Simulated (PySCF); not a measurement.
Gas-phase reaction: 3 (CH₃)₃SiCl + HCl → H₂CSiH₂ + 2 Cl₂ + 2 Si(CH₃)₄

Method: PySCF energies plus ideal-gas RRHO corrections (1 bar). † marks an energy on the PBE0/def2-TZVP geometry and frequencies; other levels use their own. MP2 and CCSD(T) freeze the core. 6-31G* has spherical d functions here. All species are closed-shell singlets. B3LYP is the form with VWN-RPA correlation. H₂CSiH₂: computed as isolated molecules; such fragments, hydroxides, amides, oligomers or adducts are transient or little studied in the gas. MP2 isn't extrapolated to the basis-set limit; its ΔH°(298 K) is 950.3 kJ in def2-SVP and 943.0 kJ in def2-TZVPP. CCSD(T) isn't extrapolated to the basis-set limit. The harmonic model lacks anharmonicity and excited electronic states, which grow with temperature; levels with a mode under 35 cm⁻¹ are left out. Internal rotation in (CH₃)₃SiCl, Si(CH₃)₄ is treated as a harmonic vibration of one conformer, which makes the entropy rough.

| level | ΔE electronic, kJ | ΔH°(298 K), kJ | ΔS°(298 K), J/K | ΔG°(1800 K), kJ |
|---|---|---|---|---|
| B3LYP/6-31G* | 891 | 872 | 133 | 644 |
| BLYP/def2-TZVP† | 818 | 800 | 130 | 579 |
| CCSD(T)/def2-SVP† | 917 | 898 | 130 | 677 |
| HF/6-31G* | 978 | 958 | 133 | 730 |
| HF/def2-TZVP† | 948 | 929 | 130 | 708 |
| M06-2X/def2-TZVP† | 919 | 901 | 130 | 680 |
| MP2/def2-TZVPP† | 961 | 943 | 130 | 722 |
| PBE0/def2-SVP† | 943 | 925 | 130 | 703 |
| ωB97M-V/def2-TZVP† | 921 | 902 | 130 | 681 |
ΔH° is lowest at BLYP/def2-TZVP† and highest at HF/6-31G*. No reference value is set beside these.
